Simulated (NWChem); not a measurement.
```tsv
	SMILES	formula	geometry optimised at
A	COB(F)F	CH3BF2O	PBE0/def2-SVP
B	CS[Se]Cl	CH3ClSSe	PBE0/def2-SVP
C	[O]([Al]([F])[F])C	CH3AlF2O	PBE0/def2-SVP
D	[O](C)[Ga]([F])[F]	CH3F2GaO	PBE0/def2-SVP
```

**Question.** Rank by static isotropic polarisability, lowest first, as NWChem gives it at CAM-B3LYP/def2-SVPD. Flexible species stand in one conformer each, which need not be the lowest.

**Answer.** A (31.3 bohr³), C (37.2 bohr³), D (40.6 bohr³), B (79.3 bohr³)
